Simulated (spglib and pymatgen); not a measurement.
Space group Pnma (No. 62); a = 8.513 Å, b = 6.471 Å, c = 11.490 Å, α = 90.00°, β = 90.00°, γ = 90.00°

```csv
atom,site,symmetry,x,y,z
Cs,4c,.m.,0.1630,0.2500,0.0846
Cs,4c,.m.,0.0087,0.7500,0.2962
Ru,4c,.m.,0.2238,0.2500,0.4209
O,8d,1,0.2992,0.0261,0.3507
O,4c,.m.,0.0162,0.2500,0.4196
O,4c,.m.,0.2002,0.7500,0.0657
```

### Question
List all atoms of the conventional cell.

### Answer
28 atoms, in fractional coordinates:

```tsv
atom	x	y	z
Cs	0.1630	0.2500	0.0846
Cs	0.3370	0.7500	0.5846
Cs	0.6630	0.2500	0.4154
Cs	0.8370	0.7500	0.9154
Cs	0.0087	0.7500	0.2962
Cs	0.4913	0.2500	0.7962
Cs	0.5087	0.7500	0.2038
Cs	0.9913	0.2500	0.7038
Ru	0.2238	0.2500	0.4209
Ru	0.2762	0.7500	0.9209
Ru	0.7238	0.2500	0.0791
Ru	0.7762	0.7500	0.5791
O	0.2008	0.5261	0.8507
O	0.2008	0.9739	0.8507
O	0.2992	0.0261	0.3507
O	0.2992	0.4739	0.3507
O	0.7008	0.5261	0.6493
O	0.7008	0.9739	0.6493
O	0.7992	0.0261	0.1493
O	0.7992	0.4739	0.1493
O	0.0162	0.2500	0.4196
O	0.4838	0.7500	0.9196
O	0.5162	0.2500	0.0804
O	0.9838	0.7500	0.5804
O	0.2002	0.7500	0.0657
O	0.2998	0.2500	0.5657
O	0.7002	0.7500	0.4343
O	0.7998	0.2500	0.9343
```

Coordinates from mp-17546 of the Materials Project (computed, not measured). Worked out with spglib and pymatgen to 0.01 Å.
